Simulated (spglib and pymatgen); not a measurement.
Space group P4/mbm (No. 127); a = b = 8.208 Å, c = 4.791 Å, α = β = γ = 90.00°

| atom | site | symmetry | x | y | z |
|---|---|---|---|---|---|
| Tb | 2a | 4/m.. | 0.0000 | 0.0000 | 0.0000 |
| In | 4g | m.2m | 0.3751 | 0.1249 | 0.0000 |
| Ni | 2c | m.mm | 0.0000 | 0.5000 | 0.5000 |
| Ni | 8j | m.. | 0.2059 | 0.0637 | 0.5000 |
| Ni | 8k | ..m | 0.1764 | 0.3236 | 0.2479 |

Question: List all atoms of the conventional cell.

Answer: 24 atoms, in fractional coordinates:

```csv
atom,x,y,z
Tb,0.0000,0.0000,0.0000
Tb,0.5000,0.5000,0.0000
In,0.1250,0.6250,0.0000
In,0.3750,0.1250,0.0000
In,0.6250,0.8750,0.0000
In,0.8750,0.3750,0.0000
Ni,0.0000,0.5000,0.5000
Ni,0.5000,0.0000,0.5000
Ni,0.0637,0.7941,0.5000
Ni,0.2059,0.0637,0.5000
Ni,0.2941,0.5637,0.5000
Ni,0.4363,0.2941,0.5000
Ni,0.5637,0.7059,0.5000
Ni,0.7059,0.4363,0.5000
Ni,0.7941,0.9363,0.5000
Ni,0.9363,0.2059,0.5000
Ni,0.1764,0.3236,0.2479
Ni,0.1764,0.3236,0.7521
Ni,0.3236,0.8236,0.2479
Ni,0.3236,0.8236,0.7521
Ni,0.6764,0.1764,0.2479
Ni,0.6764,0.1764,0.7521
Ni,0.8236,0.6764,0.2479
Ni,0.8236,0.6764,0.7521
```

Structure: Materials Project mp-1191278, relaxed with DFT. (spglib and pymatgen; tolerance 0.01 Å.)
